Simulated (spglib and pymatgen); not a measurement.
Space group Cc (No. 9); a = 12.7434 Å, b = 11.4233 Å, c = 7.6560 Å, α = γ = 90.00°, β = 113.69°

| atom | site | symmetry | x | y | z |
|---|---|---|---|---|---|
| Tl | 4a | 1 | 0.2899 | 0.5054 | 0.4161 |
| Tl | 4a | 1 | 0.1946 | 0.2174 | 0.4561 |
| Tl | 4a | 1 | 0.1253 | 0.1290 | 0.9267 |
| Tl | 4a | 1 | 0.4827 | 0.1120 | 0.5068 |
| Si | 4a | 1 | 0.4094 | 0.2074 | 0.9712 |
| S | 4a | 1 | 0.4286 | 0.6600 | 0.2916 |
| S | 4a | 1 | 0.3105 | 0.0658 | 0.8003 |
| S | 4a | 1 | 0.0741 | 0.6448 | 0.1553 |
| S | 4a | 1 | 0.3290 | 0.2763 | 0.1445 |

Problem. Expand the sites to the full conventional cell.

Solution. 36 atoms, in fractional coordinates:

```json
[
 {"atom": "Tl", "x": "0.2899", "y": "0.4946", "z": "0.9161"},
 {"atom": "Tl", "x": "0.2899", "y": "0.5054", "z": "0.4161"},
 {"atom": "Tl", "x": "0.7899", "y": "0.0054", "z": "0.4161"},
 {"atom": "Tl", "x": "0.7899", "y": "0.9946", "z": "0.9161"},
 {"atom": "Tl", "x": "0.1946", "y": "0.2174", "z": "0.4561"},
 {"atom": "Tl", "x": "0.1946", "y": "0.7826", "z": "0.9561"},
 {"atom": "Tl", "x": "0.6946", "y": "0.2826", "z": "0.9561"},
 {"atom": "Tl", "x": "0.6946", "y": "0.7174", "z": "0.4561"},
 {"atom": "Tl", "x": "0.1253", "y": "0.1290", "z": "0.9267"},
 {"atom": "Tl", "x": "0.1253", "y": "0.8710", "z": "0.4267"},
 {"atom": "Tl", "x": "0.6253", "y": "0.3710", "z": "0.4267"},
 {"atom": "Tl", "x": "0.6253", "y": "0.6290", "z": "0.9267"},
 {"atom": "Tl", "x": "0.4827", "y": "0.1120", "z": "0.5068"},
 {"atom": "Tl", "x": "0.4827", "y": "0.8880", "z": "0.0068"},
 {"atom": "Tl", "x": "0.9827", "y": "0.3880", "z": "0.0068"},
 {"atom": "Tl", "x": "0.9827", "y": "0.6120", "z": "0.5068"},
 {"atom": "Si", "x": "0.4094", "y": "0.2074", "z": "0.9712"},
 {"atom": "Si", "x": "0.4094", "y": "0.7926", "z": "0.4712"},
 {"atom": "Si", "x": "0.9094", "y": "0.2926", "z": "0.4712"},
 {"atom": "Si", "x": "0.9094", "y": "0.7074", "z": "0.9712"},
 {"atom": "S", "x": "0.4286", "y": "0.3400", "z": "0.7917"},
 {"atom": "S", "x": "0.4286", "y": "0.6600", "z": "0.2917"},
 {"atom": "S", "x": "0.9286", "y": "0.1600", "z": "0.2917"},
 {"atom": "S", "x": "0.9286", "y": "0.8400", "z": "0.7917"},
 {"atom": "S", "x": "0.3105", "y": "0.0658", "z": "0.8003"},
 {"atom": "S", "x": "0.3105", "y": "0.9342", "z": "0.3003"},
 {"atom": "S", "x": "0.8105", "y": "0.4342", "z": "0.3003"},
 {"atom": "S", "x": "0.8105", "y": "0.5658", "z": "0.8003"},
 {"atom": "S", "x": "0.0741", "y": "0.3552", "z": "0.6553"},
 {"atom": "S", "x": "0.0741", "y": "0.6448", "z": "0.1553"},
 {"atom": "S", "x": "0.5741", "y": "0.1448", "z": "0.1553"},
 {"atom": "S", "x": "0.5741", "y": "0.8552", "z": "0.6553"},
 {"atom": "S", "x": "0.3290", "y": "0.2763", "z": "0.1445"},
 {"atom": "S", "x": "0.3290", "y": "0.7237", "z": "0.6445"},
 {"atom": "S", "x": "0.8290", "y": "0.2237", "z": "0.6445"},
 {"atom": "S", "x": "0.8290", "y": "0.7763", "z": "0.1445"}
]
```

Structure: Materials Project mp-8479, relaxed with DFT. By spglib and pymatgen, symprec 0.01 Å.
